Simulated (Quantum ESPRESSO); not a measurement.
Field gradients of Rb₂InGaCl₆ from PBE PAW (JTH datasets; density from pw.x of a modified build of Quantum ESPRESSO, gradients reconstructed from it by a script). The input of pw.x:

```
&CONTROL
  calculation = 'scf'
  prefix = 'x'
  pseudo_dir = './pseudo'
  outdir = './out'
  tprnfor = .true.
/
&SYSTEM
  ibrav = 0
  nat = 10
  ntyp = 4
  ecutwfc = 50
  ecutrho = 200
  occupations = 'fixed'
  nbnd = 47
/
&ELECTRONS
  conv_thr = 1e-11
/
ATOMIC_SPECIES
Rb 85.468 Rb.GGA_PBE-JTH.UPF
In 114.818 In.GGA_PBE-JTH.UPF
Ga 69.723 Ga.GGA_PBE-JTH.UPF
Cl 35.450 Cl.GGA_PBE-JTH.UPF
CELL_PARAMETERS angstrom
    0.000000000000     5.410120000000     5.410120000000
    5.410120000000     0.000000000000     5.410120000000
    5.410120000000     5.410120000000     0.000000000000
ATOMIC_POSITIONS crystal
Rb     0.750000000000     0.750000000000     0.750000000000
Rb     0.250000000000     0.250000000000     0.250000000000
In     0.500000000000     0.500000000000     0.500000000000
Ga     0.000000000000     0.000000000000     0.000000000000
Cl     0.736490000000     0.263510000000     0.263510000000
Cl     0.263510000000     0.736490000000     0.736490000000
Cl     0.263510000000     0.736490000000     0.263510000000
Cl     0.736490000000     0.263510000000     0.736490000000
Cl     0.263510000000     0.263510000000     0.736490000000
Cl     0.736490000000     0.736490000000     0.263510000000
K_POINTS automatic
4 4 4 0 0 0
```
Geometry: a computed entry of the Materials Project; it was not checked against measured cells. It is Rb2InGaCl6 in Fm-3m; whether this form has been observed was not checked. Stability against distortions was not tested.

Vzz is the sum of three terms, each taken along its main axis: the smooth valence density, the ions (nucleus and frozen core) with the augmentation charges of all other spheres, and the all-electron minus smooth density in the atom's own sphere. The split hangs on the datasets.  Cores are frozen. Against all-electron runs on small test molecules, this scheme's |Vzz| missed by −3 to −9 % on Cl.

```
site                          smooth valence density  ions and other spheres  own sphere  Vzz (a.u.)
----------------------------  ----------------------  ----------------------  ----------  ----------
Cl (atoms 5, 6, 7, 8, 9, 10)                  -0.067                   0.175           ?           ?
```

Task: What belongs in the gaps?

Result: 
- Cl (atoms 5, 6, 7, 8, 9, 10), own sphere: 1.271
- Cl (atoms 5, 6, 7, 8, 9, 10), Vzz (a.u.): 1.379
